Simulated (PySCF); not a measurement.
Gas-phase reaction: SnH2Cl2 + 2 HCl ⇌ SnH4 + 4 Cl

Method: PySCF energies (xtb for GFN2) plus ideal-gas RRHO corrections (1 bar). † marks an energy on the PBE0/def2-TZVP geometry and frequencies; other levels use their own. MP2 and CCSD(T) freeze the core. Open shells (unrestricted): Cl (multiplicity 2, electronic degeneracy 6); the rest are closed-shell singlets. GFN2 has no spin-polarisation term. Spin-orbit splitting is ignored; it lowers the true energy and changes the entropy of Cl. Sn: scalar-relativistic def2 core potential, no spin-orbit coupling. SnH2Cl2: computed as isolated molecules; such fragments, hydroxides, amides, oligomers or adducts are transient or little studied in the gas. MP2 isn't extrapolated to the basis-set limit; its ΔH°(298 K) is 937.0 kJ in def2-SVP and 1030.9 kJ in def2-TZVPP. CCSD(T) isn't extrapolated to the basis-set limit; its ΔH°(298 K) is 890.0 kJ in def2-SVP and 963.8 kJ in def2-TZVPP. The harmonic model lacks anharmonicity and excited electronic states, which grow with temperature; levels with a mode under 35 cm⁻¹ are left out. Soft modes under 120 cm⁻¹ make the harmonic entropy rough for SnH2Cl2.

| level | ΔE electronic, kJ | ΔH°(298 K), kJ | ΔS°(298 K), J/K | ΔG°(1600 K), kJ |
|---|---|---|---|---|
| CCSD(T)/def2-SVP† | 897 | 890 | 213 | 539 |
| GFN2-xTB | 923 | 928 | 206 | 595 |
| MP2/def2-SVP† | 944 | 937 | 213 | 586 |
| PBE0/def2-QZVP† | 1014 | 1007 | 213 | 656 |
| r2SCAN/def2-TZVP† | 1019 | 1012 | 213 | 661 |
ΔH° is lowest at CCSD(T)/def2-SVP† and highest at r2SCAN/def2-TZVP†. No reference value is set beside these.
